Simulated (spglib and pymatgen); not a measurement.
```cif
data_Fe12S16Tl8
_chemical_formula_sum 'Tl8 Fe12 S16'
_space_group_name_H-M_alt 'Ibam'
_space_group_IT_number 72
_space_group_name_Hall '-I 2 2c'
_cell_length_a 5.18708
_cell_length_b 10.59787
_cell_length_c 12.90290
_cell_angle_alpha 90.000
_cell_angle_beta 90.000
_cell_angle_gamma 90.000
loop_
_atom_site_label
_atom_site_type_symbol
_atom_site_symmetry_multiplicity
_atom_site_Wyckoff_symbol
_atom_site_fract_x
_atom_site_fract_y
_atom_site_fract_z
_atom_site_occupancy
Tl1 Tl 8 j 0.25173 0.13007 0.00000 1
Fe1 Fe 4 b 0.00000 0.50000 0.25000 1
Fe2 Fe 8 g 0.00000 0.25539 0.25000 1
S1 S 16 k 0.24475 0.12451 0.33552 1
```

Question: What layers does a cut along (100) meet, and what is the surface unit cell?

Answer: Surface mesh 10.598 Å × 12.903 Å, angle 90.0°, area 136.74 Å². The stacking repeats (up to a lateral shift) every 2.594 Å. Layers (atoms within 0.1 Å grouped), per mesh:

| layer | height (Å) | atoms | gap to next (Å) |
|---|---|---|---|
| 1 | 0.00 | Fe6 | 1.30 |
| 2 | 1.30 | S8 Tl4 | 1.30 |

Coordinates from mp-17488 of the Materials Project (computed, not measured). Worked out with spglib and pymatgen to 0.01 Å.
